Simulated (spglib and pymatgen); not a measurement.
## Tl$_{3}$AsS$_{4}$ in Pnma

Space group Pnma (No. 62); a = 9.062 Å, b = 10.958 Å, c = 9.228 Å, α = β = γ = 90.00°

| atom | site | symmetry | x | y | z |
|---|---|---|---|---|---|
| Tl | 8d | 1 | 0.0695 | 0.0516 | 0.8049 |
| Tl | 4c | .m. | 0.3958 | 0.2500 | 0.1067 |
| As | 4c | .m. | 0.2187 | 0.7500 | 0.0269 |
| S | 4c | .m. | 0.0004 | 0.2500 | 0.0678 |
| S | 8d | 1 | 0.1577 | 0.0882 | 0.4663 |
| S | 4c | .m. | 0.1913 | 0.7500 | 0.2630 |

How many optical modes are there at Γ, of which symmetry, and which show in IR and Raman spectra?

Point group mmm, 32 atoms in the primitive cell, 96 modes. Γ = 14Ag + 10B1g + 14B2g + 10B3g + 10Au + 14B1u + 10B2u + 14B3u. Acoustic: B1u + B2u + B3u. IR active: 13B1u + 9B2u + 13B3u. Raman active: 14Ag + 10B1g + 14B2g + 10B3g. Silent: 10Au. (Labels as in phonopy's character tables, standard setting.)

Can this crystal be polar, piezoelectric or chiral, and how many independent tensor components has it?


```
Property                                                                                Value
------------------------  -------------------------------------------------------------------
Point group                                                                               mmm
Centre of inversion                                                                       yes
Chiral (Sohncke) group                                                                     no
Spontaneous polarisation                                                            forbidden
Dielectric tensor                                       3 independent; non-zero ε11, ε22, ε33
Piezoelectric tensor                                                                 all zero
Elastic tensor            9 independent; non-zero C11, C12, C13, C22, C23, C33, C44, C55, C66
```

(Cartesian frame: a along x, b in the xy plane; Voigt indices.)

The structure is the DFT-relaxed one (GGA, GGA+U or r2SCAN) of Materials Project entry mp-5704. Analysis: spglib and pymatgen, 0.01 Å.
